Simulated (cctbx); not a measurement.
## Reading a Patterson map

Space group Immm (no. 71), a = 5.7700 Å, b = 9.0910 Å, c = 17.4280 Å, α = 90.00°, β = 90.00°, γ = 90.00°, content Sn20 Ga24.

The data are simulated with cctbx, not measured: Mo Kα, λ = 0.71073 Å, to d = 0.6 Å, 70 % of the full sphere, strongest reflection 5000 counts, noise from counting, a 4 % proportional error and a noise floor of 2 counts (s.d.); no absorption.

Patterson synthesis, origin scaled to 1000:

```text
Patterson group I m m m
      u       v       w   height  length (A)
  0.000   0.000   0.000   1000.0     0.00
  0.000   0.000   0.500    467.6     8.71
  0.000   0.263   0.252    371.0     5.00
  0.000   0.500   0.000    293.7     4.55
  0.000   0.500   0.500    265.5     9.83
  0.241   0.000   0.337    250.1     6.04
  0.246   0.000   0.160    227.6     3.13
  0.255   0.243   0.088    219.6     3.07
  0.000   0.299   0.440    161.8     8.14
  0.000   0.395   0.000    140.2     3.59
  0.234   0.500   0.298    131.0     7.04
  0.000   0.000   0.214    130.1     3.72
  0.000   0.000   0.308    123.4     5.37
  0.000   0.000   0.181    122.3     3.16
```

Q: Assign the vectors.

A peak at u stands for all pairs with xi − xj = u, with weight Σ ZiZj against Σ Z² = 73064 at the origin. Peak heights follow these weights only roughly, since form factors, motion and series ripples differ, all vectors within 0.55 Å of a peak are counted as merged into it though the farther ones add only part of their weight, and F(000) is left out, which lowers the whole map:

| u | v | w | shortest length (Å) | height | 1000 ΣZiZj/ΣZ² | pairs in the cell |
| --- | --- | --- | --- | --- | --- | --- |
| 0.000 | 0.000 | 0.500 | 5.38 | 468 | 784 | 32 × Sn–Ga, 8 × Ga–Ga |
| 0.000 | 0.263 | 0.252 | 5.00 | 371 | 497 | 16 × Sn–Ga, 12 × Ga–Ga |
| 0.000 | 0.500 | 0.000 | 4.55 | 294 | 380 | 16 × Ga–Ga, 8 × Sn–Ga |
| 0.000 | 0.500 | 0.500 | 2.88 | 266 | 295 | 12 × Ga–Ga, 4 × Sn–Sn |
| 0.241 | 0.000 | 0.337 | 5.56 | 250 | 295 | 12 × Ga–Ga, 4 × Sn–Sn |
| 0.246 | 0.000 | 0.160 | 3.13 | 228 | 275 | 8 × Sn–Ga, 8 × Ga–Ga |
| 0.255 | 0.243 | 0.088 | 3.07 | 220 | 275 | 8 × Sn–Ga, 8 × Ga–Ga |
| 0.000 | 0.299 | 0.440 | 3.57 | 162 | 189 | 4 × Sn–Sn, 4 × Ga–Ga |
| 0.000 | 0.395 | 0.000 | 3.59 | 140 | 189 | 4 × Sn–Sn, 4 × Ga–Ga |
| 0.234 | 0.500 | 0.298 | 3.84 | 131 | 137 | 4 × Sn–Sn |

The table stops at ten peaks or at a height of 45, below which ripples compete. In the model behind the data Sn, the heaviest element, has 4 independent sites: (1/2, 0.8047, 0.8920), (0.2670, 1/2, 0), (1/2, 0, 0.7039) and (1/2, 1/2, 0.6668), up to an allowed shift of origin; the Sn–Sn vectors are differences of these positions and their symmetry mates. The whole model:

| atom | mult. | x | y | z | Ueq (Å²) |
| --- | --- | --- | --- | --- | --- |
| Sn1 | 8 | 1/2 | 0.8047 | 0.8920 | 0.0093 |
| Sn2 | 4 | 0.2670 | 1/2 | 0 | 0.0084 |
| Sn3 | 4 | 1/2 | 0 | 0.7039 | 0.0130 |
| Sn4 | 4 | 1/2 | 1/2 | 0.6668 | 0.0085 |
| Ga1 | 8 | 1/2 | 0.7779 | 0.5887 | 0.0113 |
| Ga2 | 8 | 3/4 | 3/4 | 3/4 | 0.0098 |
| Ga3 | 4 | 0.2533 | 0 | 0 | 0.0096 |
| Ga4 | 4 | 1/2 | 1/2 | 0.8459 | 0.0089 |

This is a model crystal, built by substitution and not relaxed, with assumed displacement parameters.

Measured cost: 0.29 s on 1 thread of Arm Neoverse V2, shared host (cctbx, Patterson map, Ga6Sn5).

[Logs are printed without paths, hosts, clocks, repeated set-up lines and the standing remarks that a program may print on its own settings, such as how far it seeks lower states.]
